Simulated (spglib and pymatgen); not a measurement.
InGa(CuSe2)2 structure problem

```
CELL_PARAMETERS angstrom
     -2.88283     2.88283     5.72935
      2.88283    -2.88283     5.72935
      2.88283     2.88283    -5.72935
ATOMIC_POSITIONS crystal
  In 0.50000 0.50000 0.00000
  Ga 0.75000 0.25000 0.50000
  Cu 0.25000 0.75000 0.50000
  Cu 0.00000 0.00000 0.00000
  Se 0.10387 0.10087 0.46750
  Se 0.89913 0.36663 0.00300
  Se 0.63337 0.63637 0.53250
  Se 0.36363 0.89613 0.99700
```

Task: Compute the reciprocal basis b1, b2, b3 (a_i·b_j = 2π δ_ij).

Result: rows in 1/Å:
```
0.0000  1.0898  0.5483
1.0898  0.0000  0.5483
1.0898  1.0898  0.0000
```

Zone volume 1.302 Å⁻³.

Task: How many irreducible k-points remain of a Γ-centred 6×6×6 mesh, with time reversal?

Result: 36 of 216.

Coordinates from mp-1224147 of the Materials Project (computed, not measured). Analysis: spglib and pymatgen, 0.01 Å.
